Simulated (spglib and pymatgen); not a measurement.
Space group R32, hexagonal axes (No. 155); a = b = 5.888 Å, c = 43.141 Å, α = β = 90.00°, γ = 120.00°

| atom | site | symmetry | x | y | z |
|---|---|---|---|---|---|
| Na | 6c | 3. | 0.0000 | 0.0000 | 0.0836 |
| Na | 6c | 3. | 0.0000 | 0.0000 | 0.4169 |
| Nb | 6c | 3. | 0.0000 | 0.0000 | 0.3331 |
| Nb | 3a | 32 | 0.0000 | 0.0000 | 0.0000 |
| Nb | 9e | .2 | 0.6665 | 0.6665 | 0.5000 |
| S | 18f | 1 | 0.6664 | 0.0004 | 0.0360 |
| S | 18f | 1 | 0.3341 | 0.3333 | 0.1307 |

Describe the stacking of atomic layers parallel to (001) and the surface mesh of an ideal cut.

Surface mesh 5.888 Å × 5.888 Å, angle 120.0°, area 30.02 Å². The stacking repeats (up to a lateral shift) every 14.380 Å. Layers (atoms within 0.1 Å grouped), per mesh:

| layer | height (Å) | atoms | gap to next (Å) |
|---|---|---|---|
| 1 | 0.00 | Na2 | 2.04 |
| 2 | 2.04 | S3 | 1.55 |
| 3 | 3.59 | Nb3 | 1.55 |
| 4 | 5.13 | S3 | 2.04 |
| 5 | 7.17 | Na2 | 2.05 |
| 6 | 9.22 | S3 | 1.55 |
| 7 | 10.78 | Nb3 | 1.55 |
| 8 | 12.33 | S3 | 2.05 |

Structure: Materials Project mp-1221460, relaxed with DFT. By spglib and pymatgen, symprec 0.01 Å.
